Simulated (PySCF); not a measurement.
Gas-phase reaction: C4H10 (isobutane) ⇌ CH4 + 3 CH2

Method: PySCF energies plus ideal-gas RRHO corrections (1 bar). Table values come from the NASA 1993 polynomials. † marks an energy on the PBE0/def2-TZVP geometry and frequencies; other levels use their own. 6-31G* has spherical d functions here. Open shells (unrestricted): CH2 (multiplicity 3); the rest are closed-shell singlets. B3LYP is the form with VWN-RPA correlation. The harmonic model lacks anharmonicity and excited electronic states, which grow with temperature; levels with a mode under 35 cm⁻¹ are left out. Internal rotation in C4H10 (isobutane) is treated as a harmonic vibration of one conformer, which makes the entropy rough. The table's entry may be an old estimate for CH2 (not checked at source).

```tsv
level	ΔH°(298 K), kJ	minus table	ΔG°(1000 K), kJ
table	1226.8	-	743.8
B3LYP/6-31G*	1220.2	-6.6	730.6
BLYP/def2-TZVP†	1167.3	-59.5	678.8
HF/def2-TZVP†	795.7	-431.1	307.2
PBE/def2-TZVP†	1231.5	4.7	742.9
PBE0/def2-TZVP	1211.0	-15.8	722.5
r2SCAN/def2-TZVP†	1159.1	-67.7	670.6
```
